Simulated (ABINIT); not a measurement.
**Input and output of a self-consistent single point for Al2Cu (P1, 3 atoms in the cell) (ABINIT)**

Level of theory: LDA (PW92), PAW (JTH v2.0 LDA PAW) (plane waves; ABINIT).

The input file:

```
# Al2Cu, JTH v2.0 LDA PAW
pp_dirpath "./"
pseudos "Al.LDA_PW-JTH.xml, Cu.LDA_PW-JTH.xml"
acell 4.1051800000 4.1051800000 2.8913100000 Angstrom
rprim
         1.0000000000    0.0000000000    0.0000000000
         0.0000000000    1.0000000000    0.0000000000
         0.0000000000    0.0000000000    1.0000000000
natom 3
ntypat 2
znucl 13 29
typat 1 1 2
xcart
         2.1094672689    0.0040641282    1.3972226662
         4.0099275085    2.1367954522    1.4538113855
         0.0383752226    4.0169104196    0.0402730570
      Angstrom
ecut 816 eV
pawecutdg 1633 eV
pawxcdev 0
ixc 7
occopt 7
tsmear 0.00367493
nband 18
kptopt 1
ngkpt 7 7 10
nshiftk 1
shiftk 0 0 0
nstep 60
tolvrs 1.0e-11
prtwf 0
prtden 0
prtvol 1
enunit 1
```

Output, abridged:

```
 Symmetries : space group P1 (#  1); Bravais aP (primitive triclinic)

 -outvars: echo values of preprocessed input variables --------
            acell      7.7576659262E+00  7.7576659262E+00  5.4637840653E+00 Bohr
             ecut      2.99874495E+01 Hartree
           enunit           1
              ixc           7
         kptrlatt        7    0    0      0    7    0      0    0   10
          kptrlen      5.43036615E+01
            natom           3
            nband          18
            ngfft          40      40      30
          ngfftdg          60      60      40
             nkpt         246
            nstep          60
             nsym           1
           ntypat           2
           occopt           7
        pawecutdg      6.00116484E+01 Hartree
         pawxcdev           0
          spgroup           1
           tolvrs      1.00000000E-11
           tsmear      3.67493000E-03 Hartree
            typat      1  1  2
           useylm           1
             xred      5.1385500000E-01  9.9000000000E-04  4.8324900000E-01
                       9.7679700001E-01  5.2051200001E-01  5.0282100000E-01
                       9.3479999903E-03  9.7849799999E-01  1.3929000003E-02
            znucl       13.00000   29.00000

== DATASET  1 ==================================================================

 Exchange-correlation functional for the present dataset will be:
  LDA: Perdew-Wang 92 LSD fit to Ceperley-Alder data - ixc=7
 Citation for XC functional:
  J.P.Perdew and Y.Wang, PRB 45, 13244 (1992)

 Real(R)+Recip(G) space primitive vectors, cartesian coordinates (Bohr,Bohr^-1):
 R(1)=  7.7576659  0.0000000  0.0000000  G(1)=  0.1289048  0.0000000  0.0000000
 R(2)=  0.0000000  7.7576659  0.0000000  G(2)=  0.0000000  0.1289048  0.0000000
 R(3)=  0.0000000  0.0000000  5.4637841  G(3)=  0.0000000  0.0000000  0.1830233
 Unit cell volume ucvol=  3.2881807E+02 bohr^3
 Angles (23,13,12)=  9.00000000E+01  9.00000000E+01  9.00000000E+01 degrees

 Coarse grid specifications (used for wave-functions):

 getcut: wavevector=  0.0000  0.0000  0.0000  ngfft=  40  40  30
         ecut(hartree)=     29.987   => boxcut(ratio)=   2.09167

 Fine grid specifications (used for densities):

 getcut: wavevector=  0.0000  0.0000  0.0000  ngfft=  60  60  40
         ecut(hartree)=     60.012   => boxcut(ratio)=   2.09934

   6.78579026E+02                                ecore*ucvol(ha*bohr**3)

 newkpt: prtvol=0 or 1, do not print more k-points.
_setup2: Arith. and geom. avg. npw (full set) are    2578.684    2578.673

--- !BeginCycle
solver: {iscf: 17, nstep: 60, nline: 4, wfoptalg: 10, }
tolerances: {tolvrs: 1.00E-11, }
...

     iter   Etot(hartree)      deltaE(h)  residm     nres2
 ETOT  1  -198.49759127006    -1.985E+02 3.853E+01 2.349E+01
 ETOT  2  -202.40230206838    -3.905E+00 1.664E-01 9.539E+00
 ETOT  3  -202.38739518021     1.491E-02 9.479E-02 1.324E+01
 ETOT  4  -202.37463432076     1.276E-02 4.774E-02 3.922E+00
 ETOT  5  -202.36504341823     9.591E-03 3.883E-02 3.659E-01
 ETOT  6  -202.36528978862    -2.464E-04 5.497E-03 3.906E-02
   [... 7 lines left out ...]
 ETOT 14  -202.36525330334     2.688E-10 5.623E-04 5.532E-09
 ETOT 15  -202.36525330333     1.680E-11 5.826E-04 4.090E-10
 ETOT 16  -202.36525330333     1.080E-12 5.393E-04 1.762E-10
 ETOT 17  -202.36525330333    -9.948E-13 5.069E-04 3.323E-11
 ETOT 18  -202.36525330333     2.274E-12 4.234E-04 9.802E-13

 At SCF step   18       nres2   =  9.80E-13 < tolvrs=  1.00E-11 =>converged.

 Cartesian components of stress tensor (hartree/bohr^3)
  sigma(1 1)=  1.48880998E-04  sigma(3 2)=  1.38240300E-05
  sigma(2 2)=  1.08336754E-04  sigma(3 1)=  3.92835855E-06
  sigma(3 3)=  1.32202292E-04  sigma(2 1)=  1.33137573E-05

 ----iterations are completed or convergence reached----

 reduced coordinates (array xred) for    3 atoms
       0.513855000000      0.000990000000      0.483249000003
       0.976797000010      0.520512000010      0.502820999997
       0.009347999990      0.978497999990      0.013929000003
 cartesian forces (eV/Angstrom) at end:
    1     -0.42966030234159     0.19161683346649     0.22564799029216
    2      0.28959636947806    -1.20956011115732     0.08743788272775
    3      0.14006393286353     1.01794327769083    -0.31308587301992
 frms,max,avg= 5.7548417E-01 1.2095601E+00  -2.974E-04 -1.037E-03 -8.396E-05 e/A
 length scales=  7.757665926199  7.757665926199  5.463784065274 bohr
              =  4.105180000000  4.105180000000  2.891310000000 angstroms
 Fermi (or HOMO) energy (eV) =   7.48463   Average Vxc (eV)= -10.07372
 Eigenvalues (   eV  ) for nkpt= 246  k points:
 kpt#   1, nband= 18, wtk=  0.00204, kpt=  0.0000  0.0000  0.0000 (reduced coord)
-105.70312  -63.52353  -63.50976  -63.48908   -2.97342    2.12088    2.61859    3.27422
   3.45001    3.48157    5.20196    5.24836    7.42662    8.40296   13.42142   13.64433
  13.74999   14.73302
 prteigrs : prtvol=0 or 1, do not print more k-points.

--- !EnergyTerms
comment             : Components of total free energy in Hartree
kinetic             :  1.26745465189128E+01
hartree             :  7.66145297557478E+01
xc                  : -4.92863283087452E+00
Ewald energy        : -8.39574818700210E+01
psp_core            :  2.06369141946470E+00
local_psp           : -1.74254291523792E+02
spherical_terms     : -3.05773577290355E+01
internal            : -2.02364996259598E+02
'-kT*entropy'       : -2.56925632082937E-04
total_energy        : -2.02365253185230E+02
total_energy_eV     : -5.50663858434938E+03
...

-Cartesian components of stress tensor (GPa)         [Pressure= -3.8190E+00 GPa]
- sigma(1 1)=  4.38022946E+00  sigma(3 2)=  4.06716935E-01
- sigma(2 2)=  3.18737681E+00  sigma(3 1)=  1.15576279E-01
- sigma(3 3)=  3.88952507E+00  sigma(2 1)=  3.91704197E-01

 Calculation completed.
```

The run converged in 18 iterations.

The starting cell comes from a database of computed structures (which also holds hypothetical and non-ambient phases and stackings), without a prior relaxation at this level. Its atoms were displaced at random from the sites of space group no. 123. Spin polarisation is off. With a pressure of about -4 GPa the cell is away from its equilibrium volume at this level. Forces in this geometry exceed 1 eV/Å.

Cost on one core of a shared machine: roughly 20 min.
